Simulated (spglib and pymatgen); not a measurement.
Gd(SiAu)$_{2}$ structure problem

A powder of Gd(SiAu)2 is tetragonal.

Simulated powder pattern, Cu Kα, λ = 1.54184 Å (kinematic, ideal powder, no thermal factors, no anomalous dispersion; the 18 strongest lines at most, above 1 %, up to 2θ = 90°):

```
2θ (°)  I/Imax (%)
------  ----------
17.43           22
22.58           11
29.58          7.9
33.74           12
34.54          100
35.28           19
42.33           34
46.10          7.9
46.68           12
49.62          4.9
55.19          5.7
56.24           20
61.41           11
62.84           16
72.40           24
72.84          9.4
80.53          5.2
89.73          8.3
```

Question: Index the lines and give the lattice centring and cell parameters.

Answer: Centring I, a = 4.271 Å, b = 4.271 Å, c = 10.177 Å, α = 90.00°, β = 90.00°, γ = 90.00°. Lines: 17.43° (002), 22.58° (101), 29.58° (110), 33.74° (103), 34.54° (112), 35.28° (004), 42.33° (200), 46.10° (202), 46.68° (114), 49.62° (105), 55.19° (213), 56.24° (204), 61.41° (220), 62.84° (116), 72.40° (312), 72.84° (224), 80.53° (314), 89.73° (208). The structure behind the pattern has space group I4/mmm (No. 139); the lines alone need not fix it.

The structure is the DFT-relaxed one (GGA, GGA+U or r2SCAN) of Materials Project entry mp-22615. By spglib and pymatgen, symprec 0.01 Å.
